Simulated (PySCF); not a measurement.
Gas-phase reaction: SiH₂Br₂ + Br₂ = SiBr₄ + 2 H

Energies from PySCF, thermal terms from the rigid-rotor harmonic-oscillator model, ideal gas at 1 bar. Table values come from the NASA 1993 polynomials. † marks an energy on the PBE0/def2-TZVP geometry and frequencies; other levels use their own. CCSD(T) freezes the core. 6-31G* has spherical d functions here. Open shells (unrestricted): H (multiplicity 2); the rest are closed-shell singlets. Br: all electrons, no relativistic terms. CCSD(T) isn't extrapolated to the basis-set limit. The harmonic model lacks anharmonicity and excited electronic states, which grow with temperature; levels with a mode under 35 cm⁻¹ are left out. Soft modes under 120 cm⁻¹ make the harmonic entropy rough for SiH₂Br₂, SiBr₄. The table's entry may be an old estimate for SiH₂Br₂, SiBr₄ (not checked at source).

ΔH° and ΔS° at 298 K: table 180 kJ, 53 J/K; CCSD(T)/def2-SVP† 176 kJ, 53 J/K; HF/6-31G* 109 kJ, 51 J/K; HF/def2-TZVP† 111 kJ, 53 J/K.

### Question
With the heat capacities included, give log10 K at 800, 1200, 1600, 1800, 2500 K for each.

### Answer
```tsv
T (K)	table	CCSD(T)/def2-SVP†	HF/6-31G*	HF/def2-TZVP†
800	-8.4	-8.1	-3.8	-3.8
1200	-4.1	-3.9	-1.1	-1.1
1600	-1.9	-1.8	0.4	0.4
1800	-1.2	-1.0	0.9	0.9
2500	0.5	0.6	2.0	2.0
```
Ten kJ in ΔG° is worth 0.65 decades in K at 800 K and 0.21 at 2500 K. Holding ΔH° and ΔS° at their 298 K values would give -1.0 (table), -0.9 (CCSD(T)/def2-SVP†), 0.4 (HF/6-31G*) at 2500 K.
